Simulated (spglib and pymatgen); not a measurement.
Simulated powder pattern, Cu Kα1, λ = 1.54056 Å (kinematic, ideal powder, no thermal factors, no anomalous dispersion; the 14 strongest lines at most, above 1 %, up to 2θ = 90°):

```
2θ (°)  I/Imax (%)
------  ----------
26.57           12
27.39           11
30.92           32
33.99           61
34.65          100
42.33           75
47.01           38
50.11           24
55.36           31
61.41           25
63.45           14
67.63           20
72.47           24
80.77           16
```

Task: Which structure gives this pattern?
A. NdIn2Ir, Cmcm (No. 63), a = 4.3774 Å, b = 10.4202 Å, c = 8.0194 Å, α = β = γ = 90.00°
B. Nd(BIr)2, Fddd, origin choice 1 (No. 70), a = 6.0161 Å, b = 9.3990 Å, c = 10.6736 Å, α = β = γ = 90.00°
C. NdPIr, I4₁md (No. 109), a = b = 4.1106 Å, c = 14.1623 Å, α = β = γ = 90.00°
D. Nd(GeIr)2, P4/nmm, origin choice 1 (No. 129), a = b = 4.2667 Å, c = 10.0543 Å, α = β = γ = 90.00°

Result: D, Nd(GeIr)2, P4/nmm, origin choice 1 (No. 129), a = b = 4.2667 Å, c = 10.0543 Å, α = β = γ = 90.00°

Other candidates: Nd(BIr)2, DFT-relaxed, Materials Project mp-1078948; NdPIr, DFT-relaxed, Materials Project mp-12922; NdIn2Ir, DFT-relaxed, Materials Project mp-20914.

Coordinates from mp-1080558 of the Materials Project (computed, not measured). (spglib and pymatgen; tolerance 0.01 Å.)
